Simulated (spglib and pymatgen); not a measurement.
```cif
data_H2Ti2
_chemical_formula_sum 'Ti2 H2'
_space_group_name_H-M_alt 'P42/mmc'
_space_group_IT_number 131
_space_group_name_Hall '-P 4c 2'
_cell_length_a 2.94749
_cell_length_b 2.94749
_cell_length_c 4.56814
_cell_angle_alpha 90.000
_cell_angle_beta 90.000
_cell_angle_gamma 90.000
loop_
_atom_site_label
_atom_site_type_symbol
_atom_site_symmetry_multiplicity
_atom_site_Wyckoff_symbol
_atom_site_fract_x
_atom_site_fract_y
_atom_site_fract_z
_atom_site_occupancy
Ti1 Ti 2 c 0.00000 0.50000 0.00000 1
H1 H 2 e 0.00000 0.00000 0.25000 1
```

Compute the powder pattern for Cu Kα radiation (λ = 1.54184 Å).

Simulated powder pattern, Cu Kα, λ = 1.54184 Å (kinematic, ideal powder, no thermal factors, no anomalous dispersion; the 30 strongest lines at most, above 1 %, up to 2θ = 90°):

```tsv
2θ (°)	d (Å)	I/Imax (%)	hkl
36.27	2.477	100	(101)
39.45	2.284	18	(002)
43.42	2.084	27	(110)
60.10	1.540	21	(112)
63.08	1.474	8.8	(200)
69.48	1.353	12	(103)
74.99	1.266	19	(211)
77.00	1.238	8.5	(202)
84.91	1.142	1.7	(004)
```

Structure: Materials Project mp-690760, relaxed with DFT. By spglib and pymatgen, symprec 0.01 Å.
